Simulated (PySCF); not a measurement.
Gas-phase reaction: 2 ZrCl₃OH = ZrCl₂(OH)₂ + ZrCl₄

Energies from PySCF, thermal terms from the rigid-rotor harmonic-oscillator model, ideal gas at 1 bar. † marks an energy on the PBE0/def2-TZVP geometry and frequencies. MP2 and CCSD(T) freeze the core. All species are closed-shell singlets. B3LYP is the form with VWN-RPA correlation. Zr: scalar-relativistic def2 core potential, no spin-orbit coupling. ZrCl₃OH, ZrCl₂(OH)₂: computed as isolated molecules; such fragments, hydroxides, amides, oligomers or adducts are transient or little studied in the gas. MP2 isn't extrapolated to the basis-set limit; its ΔH°(298 K) is 9.2 kJ in def2-SVP and 7.6 kJ in def2-TZVPP. CCSD(T) isn't extrapolated to the basis-set limit; its ΔH°(298 K) is 9.4 kJ in def2-SVP and 8.5 kJ in def2-TZVPP. The harmonic model lacks anharmonicity and excited electronic states, which grow with temperature; levels with a mode under 35 cm⁻¹ are left out. Soft modes under 120 cm⁻¹ make the harmonic entropy rough for ZrCl₃OH, ZrCl₂(OH)₂, ZrCl₄.

```csv
level,"ΔE electronic, kJ","ΔH°(298 K), kJ","ΔS°(298 K), J/K","ΔG°(1200 K), kJ"
B3LYP/def2-TZVP†,8,8,-7,16
CCSD(T)/def2-TZVPP†,8,9,-7,16
M06-2X/def2-TZVP†,8,8,-7,16
MP2/def2-SVP†,9,9,-7,17
MP2/def2-TZVPP†,8,8,-7,15
PBE0/def2-SVP†,11,11,-7,19
```
ΔH° is lowest at MP2/def2-TZVPP† and highest at PBE0/def2-SVP†. No reference value is set beside these.
